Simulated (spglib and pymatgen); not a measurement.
```cif
data_O16P4Tm4
_chemical_formula_sum 'Tm4 P4 O16'
_space_group_name_H-M_alt 'I41/amd :1'
_space_group_IT_number 141
_space_group_name_Hall 'I 4bw 2bw -1bw'
_cell_length_a 6.78758
_cell_length_b 6.78758
_cell_length_c 5.95041
_cell_angle_alpha 90.000
_cell_angle_beta 90.000
_cell_angle_gamma 90.000
loop_
_atom_site_label
_atom_site_type_symbol
_atom_site_symmetry_multiplicity
_atom_site_Wyckoff_symbol
_atom_site_fract_x
_atom_site_fract_y
_atom_site_fract_z
_atom_site_occupancy
Tm1 Tm 4 a 0.00000 0.00000 0.00000 1
P1 P 4 b 0.00000 0.00000 0.50000 1
O1 O 16 h 0.32347 0.00000 0.08835 1
```

Compute the powder pattern for Cu Kα radiation (λ = 1.54184 Å).

Simulated powder pattern, Cu Kα, λ = 1.54184 Å (kinematic, ideal powder, no thermal factors, no anomalous dispersion; the 30 strongest lines at most, above 1 %, up to 2θ = 90°):

| 2θ (°) | d (Å) | I/Imax (%) | hkl |
|---|---|---|---|
| 19.84 | 4.474 | 65 | (101) |
| 26.26 | 3.394 | 100 | (200) |
| 33.13 | 2.704 | 30 | (211) |
| 35.50 | 2.529 | 70 | (112) |
| 37.48 | 2.400 | 22 | (220) |
| 40.31 | 2.237 | 2.9 | (202) |
| 42.76 | 2.115 | 22 | (301) |
| 47.77 | 1.904 | 14 | (103) |
| 50.87 | 1.795 | 22 | (321) |
| 52.58 | 1.741 | 56 | (312) |
| 54.04 | 1.697 | 15 | (400) |
| 55.33 | 1.660 | 11 | (213) |
| 58.14 | 1.587 | 7.4 | (411) |
| 61.05 | 1.518 | 13 | (420) |
| 62.25 | 1.491 | 3.8 | (303) |
| 62.43 | 1.488 | 2.8 | (004) |
| 66.34 | 1.409 | 16 | (332) |
| 68.75 | 1.365 | 3.1 | (323) |
| 68.92 | 1.362 | 11 | (204) |
| 71.25 | 1.324 | 10.0 | (431)+(501) |
| 74.97 | 1.267 | 5.0 | (413) |
| 75.14 | 1.264 | 11 | (224) |
| 77.39 | 1.233 | 2.8 | (521) |
| 78.76 | 1.215 | 14 | (512) |
| 79.96 | 1.200 | 3.4 | (440) |
| 85.92 | 1.131 | 4.8 | (600) |
| 86.97 | 1.120 | 4.7 | (503)+(433) |
| 87.13 | 1.119 | 5.8 | (404) |
| 88.18 | 1.108 | 4.2 | (215) |
| 89.32 | 1.097 | 2.8 | (611) |

Coordinates from mp-5884 of the Materials Project (computed, not measured). By spglib and pymatgen, symprec 0.01 Å.
